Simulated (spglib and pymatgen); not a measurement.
Space group Pnma (No. 62); a = 7.3234 Å, b = 4.5958 Å, c = 7.8461 Å, α = β = γ = 90.00°

```csv
atom,site,symmetry,x,y,z
Sm,4c,.m.,0.0122,0.2500,0.7005
Sb,4c,.m.,0.1902,0.2500,0.0905
Rh,4c,.m.,0.3061,0.2500,0.4175
```

Problem. Do the factor-group analysis of the Γ-point phonons.

Solution. Point group mmm, 12 atoms in the primitive cell, 36 modes. Γ = 6Ag + 3B1g + 6B2g + 3B3g + 3Au + 6B1u + 3B2u + 6B3u. Acoustic: B1u + B2u + B3u. IR active: 5B1u + 2B2u + 5B3u. Raman active: 6Ag + 3B1g + 6B2g + 3B3g. Silent: 3Au. (Labels as in phonopy's character tables, standard setting.)

Problem. Which tensor components does the point group allow?

Solution. 
```
Quantity                                                                               Result
------------------------  -------------------------------------------------------------------
Point group                                                                               mmm
Centre of inversion                                                                       yes
Chiral (Sohncke) group                                                                     no
Spontaneous polarisation                                                            forbidden
Dielectric tensor                                       3 independent; non-zero ε11, ε22, ε33
Piezoelectric tensor                                                                 all zero
Elastic tensor            9 independent; non-zero C11, C12, C13, C22, C23, C33, C44, C55, C66
```

(Cartesian frame: a along x, b in the xy plane; Voigt indices.)

The structure is the DFT-relaxed one (GGA, GGA+U or r2SCAN) of Materials Project entry mp-1208896. (spglib and pymatgen; tolerance 0.01 Å.)
